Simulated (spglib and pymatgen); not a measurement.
## Ce2(Ni7B2)3 in Fm-3m

```cif
data_B24Ce8Ni84
_chemical_formula_sum 'Ce8 Ni84 B24'
_space_group_name_H-M_alt 'Fm-3m'
_space_group_IT_number 225
_space_group_name_Hall '-F 4 2 3'
_cell_length_a 10.68568
_cell_length_b 10.68568
_cell_length_c 10.68568
_cell_angle_alpha 90.000
_cell_angle_beta 90.000
_cell_angle_gamma 90.000
loop_
_atom_site_label
_atom_site_type_symbol
_atom_site_symmetry_multiplicity
_atom_site_Wyckoff_symbol
_atom_site_fract_x
_atom_site_fract_y
_atom_site_fract_z
_atom_site_occupancy
Ce1 Ce 8 c 0.25000 0.25000 0.25000 1
Ni1 Ni 4 a 0.00000 0.00000 0.00000 1
Ni2 Ni 32 f 0.38690 0.38690 0.38690 1
Ni3 Ni 48 h 0.00000 0.16866 0.16866 1
B1 B 24 e 0.00000 0.00000 0.26844 1
```

### Question
How many optical modes are there at Γ, of which symmetry, and which show in IR and Raman spectra?

### Answer
Point group m-3m, 29 atoms in the primitive cell, 87 modes. Γ = 3A1g + A2g + 4Eg + 4T1g + 6T2g + 2A2u + 2Eu + 9T1u + 4T2u. Acoustic: T1u. IR active: 8T1u. Raman active: 3A1g + 4Eg + 6T2g. Silent: A2g + 4T1g + 2A2u + 2Eu + 4T2u. (Labels as in phonopy's character tables, standard setting.)

### Question
State what symmetry allows for the dielectric, piezoelectric and elastic tensors.

### Answer
```
Property                                                                                Value
------------------------  -------------------------------------------------------------------
Point group                                                                              m-3m
Centre of inversion                                                                       yes
Chiral (Sohncke) group                                                                     no
Spontaneous polarisation                                                            forbidden
Dielectric tensor                                       1 independent; non-zero ε11, ε22, ε33
Piezoelectric tensor                                                                 all zero
Elastic tensor            3 independent; non-zero C11, C12, C13, C22, C23, C33, C44, C55, C66
```

(Cartesian frame: a along x, b in the xy plane; Voigt indices.)

Coordinates from mp-541851 of the Materials Project (computed, not measured). (spglib and pymatgen; tolerance 0.01 Å.)
